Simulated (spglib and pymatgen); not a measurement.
**CuHClO in P2₁/c**

```cif
data_H4Cl4Cu4O4
_chemical_formula_sum 'Cu4 H4 Cl4 O4'
_space_group_name_H-M_alt 'P21/c'
_space_group_IT_number 14
_space_group_name_Hall '-P 2ybc'
_cell_length_a 6.00859
_cell_length_b 6.82728
_cell_length_c 5.67381
_cell_angle_alpha 90.000
_cell_angle_beta 114.376
_cell_angle_gamma 90.000
loop_
_atom_site_label
_atom_site_type_symbol
_atom_site_symmetry_multiplicity
_atom_site_Wyckoff_symbol
_atom_site_fract_x
_atom_site_fract_y
_atom_site_fract_z
_atom_site_occupancy
Cu1 Cu 4 e 0.01138 0.87853 0.27076 1
H1 H 4 e 0.30135 0.35947 0.00597 1
Cl1 Cl 4 e 0.31553 0.90690 0.12985 1
O1 O 4 e 0.12190 0.13866 0.44487 1
```

Question: Do the factor-group analysis of the Γ-point phonons.

Answer: Point group 2/m, 16 atoms in the primitive cell, 48 modes. Γ = 12Ag + 12Bg + 12Au + 12Bu. Acoustic: Au + 2Bu. IR active: 11Au + 10Bu. Raman active: 12Ag + 12Bg. Silent: none. (Labels as in phonopy's character tables, standard setting.)

Coordinates from mp-643743 of the Materials Project (computed, not measured). Analysis: spglib and pymatgen, 0.01 Å.
